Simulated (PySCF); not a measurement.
Computed shifts of a molecule C₂H₃ClO₂Si, PBE/pcSseg-1 (PySCF), GIAO, gas phase, atoms alike by connectivity averaged where their shifts nearly agree, in ppm (number of nuclei): ²⁹Si: -1.5 (1). ¹³C: 138.7 (2). ¹H: 6.97 (2), 6.39 (1). References: ³⁵Cl against HCl (σ = 936.5 ppm); ²⁹Si against TMS (σ = 335.4 ppm); ¹⁷O against H2O (σ = 334.3 ppm); ¹³C against TMS (σ = 182.0 ppm); ¹H against TMS (σ = 31.49 ppm), references at their B3LYP-D3(BJ)/def2-TZVP geometries, non-relativistic (without spin–orbit terms, shifts of atoms bonded to Cl or Br come out too high). Geometry optimised at PBE0-D3(BJ)/def2-SVP. One conformer was computed; it need not be the lowest.

Question: Identify the compound among the candidates.
A. O=C1CO[Si@H]1Cl
B. Cl[SiH]1OC=CO1
C. O[Si@]1(Cl)C=CO1
D. C#C[Si](O)(O)Cl

Answer: B, Cl[SiH]1OC=CO1
